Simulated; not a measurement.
We look at the strain energy of CoO, cell A over cell B. The value is E(A) − E(B), in meV per atom.

A: CoO (wurtzite, P6₃mc), 4 atoms in the cell, strained: lattice held at the given values; this is a cell whose start was taken from, or built on, an entry of a structure database, and that this text hasn't matched to a measured one; spin state with PBE: moments up on 1 and down on 1 atoms, net moment 0.0 μB a cell, k-point mesh 10×10×6 on the run's own vectors.
```
CELL_PARAMETERS angstrom
      3.32556     0.00000     0.00000
     -1.66278     2.88002     0.00000
      0.00000     0.00000     5.12414
ATOMIC_POSITIONS crystal
  Co 0.00000 0.00000 0.99997
  Co 0.33333 0.66667 0.49998
  O  0.00000 0.00000 0.37502
  O  0.33333 0.66667 0.87503
```
Directions of the spins with PBE, in the order of the atoms (0 for none): + - 0 0.

B: CoO (wurtzite, P6₃mc), 4 atoms in the cell, strained: lattice held at the given values; this is a cell whose start was taken from, or built on, an entry of a structure database, and that this text hasn't matched to a measured one; spin state with PBE: moments up on 1 and down on 1 atoms, net moment 0.0 μB a cell, k-point mesh 11×11×6 on the run's own vectors.
```
CoO
1.0
    3.19765     0.00000     0.00000
   -1.59882     2.76925     0.00000
    0.00000     0.00000     5.22871
Co O
2 2
Direct
  0.00000   0.00000   0.00511
  0.33333   0.66667   0.50507
  0.00000   0.00000   0.36989
  0.33333   0.66667   0.86993
```
Directions of the spins with PBE, in the order of the atoms (0 for none): + - 0 0.

All numbers come from an electronic-structure code, plane waves with PAW, its PAW set soft_1, cutoff 420 eV, 500 eV for r2SCAN. The structures are at rest with PBE, within the held lattices; other levels are single points on them. HSE06 runs on coarser k-point meshes, mended by the PBE difference between the two meshes. Neutral cells; Fermi-Dirac smearing of at most 0.05 eV in the solids, energies taken to zero width. The lattices are those relaxed with PBE or held as stated, so at other levels the solids can be strained, which adds to the spread. A dispersion term (D3(BJ), or D4 for r2SCAN) was computed beside these levels and is taken off wherever the name lacks it. Space groups of crystals are read within 0.01 Å. Static lattices, no vibrational contributions. The d electrons get no Hubbard U. No search over spin orders was made beyond those shown. The spin orders are those of the cells' starts and needn't be alike or lowest, so part of the difference is magnetic.

Problem. What is the computed value (HSE06)?

Solution. 2 meV/atom for A less B, too close to call.

Problem. How does the value move with the functional?

Solution. 
| Functional | value (meV/atom) | less HSE06 |
|---|---|---|
| PBE | 31 | 29 |
| r2SCAN | 24 | 22 |

The levels shown span 29 meV/atom, from HSE06 (2) to PBE (31).
